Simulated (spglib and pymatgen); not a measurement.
**Ce2MgGe2 in P4/mbm**

Space group P4/mbm (No. 127); a = b = 7.4801 Å, c = 4.3833 Å, α = β = γ = 90.00°

```csv
atom,site,symmetry,x,y,z
Ce,4h,m.2m,0.1790,0.3210,0.5000
Mg,2a,4/m..,0.0000,0.0000,0.0000
Ge,4g,m.2m,0.3800,0.1200,0.0000
```

Question: How many optical modes are there at Γ, of which symmetry, and which show in IR and Raman spectra?

Answer: Point group 4/mmm, 10 atoms in the primitive cell, 30 modes. Γ = 2A1g + 2A2g + 2B1g + 2B2g + 2Eg + A1u + 3A2u + 2B1u + 6Eu. Acoustic: A2u + Eu. IR active: 2A2u + 5Eu. Raman active: 2A1g + 2B1g + 2B2g + 2Eg. Silent: 2A2g + A1u + 2B1u. (Labels as in phonopy's character tables, standard setting.)

Question: State what symmetry allows for the dielectric, piezoelectric and elastic tensors.

Answer: 
| Property | Value |
|---|---|
| Point group | 4/mmm |
| Centre of inversion | yes |
| Chiral (Sohncke) group | no |
| Spontaneous polarisation | forbidden |
| Dielectric tensor | 2 independent; non-zero ε11, ε22, ε33 |
| Piezoelectric tensor | all zero |
| Elastic tensor | 6 independent; non-zero C11, C12, C13, C22, C23, C33, C44, C55, C66 |

(Cartesian frame: a along x, b in the xy plane; Voigt indices.)

The structure is the DFT-relaxed one (GGA, GGA+U or r2SCAN) of Materials Project entry mp-22511. By spglib and pymatgen, symprec 0.01 Å.
